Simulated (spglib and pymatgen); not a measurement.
Total pair distribution g(r) of the ideal crystal, all pairs weighted alike, broadened by a Gaussian of σ = 0.08 Å:

(r (Å), g(r)): (1.6, 0.00); (1.7, 0.06); (1.8, 0.85); (1.9, 3.35); (2.0, 3.43); (2.1, 0.91); (2.2, 0.06); (2.3, 0.00); (2.4, 0.06); (2.5, 0.33); (2.6, 0.83); (2.7, 2.13); (2.8, 2.60); (2.9, 1.48); (3.0, 0.79); (3.1, 0.26); (3.2, 0.20); (3.3, 0.57); (3.4, 1.11); (3.5, 2.25); (3.6, 1.75); (3.7, 0.44); (3.8, 0.24); (3.9, 0.59); (4.0, 1.23); (4.1, 1.26); (4.2, 0.39); (4.3, 0.20); (4.4, 0.72); (4.5, 1.97); (4.6, 2.46); (4.7, 0.96); (4.8, 0.44); (4.9, 1.36); (5.0, 1.63); (5.1, 0.59); (5.2, 0.10); (5.3, 0.53); (5.4, 1.71); (5.5, 1.68); (5.6, 0.67); (5.7, 1.21); (5.8, 1.85); (5.9, 0.94); (6.0, 0.29)

To which candidate does the pair distribution belong?
(A) YCrO3, Pnma (No. 62), a = 5.5396 Å, b = 7.5499 Å, c = 5.2454 Å, α = β = γ = 90.00°
(B) Bi2WO6, Aea2 (No. 41), a = 5.4871 Å, b = 16.5525 Å, c = 5.4934 Å, α = β = γ = 90.00°
(C) Cr2WO6, P4₂/mnm (No. 136), a = b = 4.5924 Å, c = 8.8581 Å, α = β = γ = 90.00°
(D) Ta2CrO6, P4₂/mnm (No. 136), a = b = 4.6986 Å, c = 9.1297 Å, α = β = γ = 90.00°

C, Cr2WO6, P4₂/mnm (No. 136), a = b = 4.5924 Å, c = 8.8581 Å, α = β = γ = 90.00°

Other candidates: YCrO3, DFT-relaxed, Materials Project mp-18725; Bi2WO6, DFT-relaxed, Materials Project mp-23329; Ta2CrO6, DFT-relaxed, Materials Project mp-21512.

Coordinates from mp-19894 of the Materials Project (computed, not measured). Worked out with spglib and pymatgen to 0.01 Å.
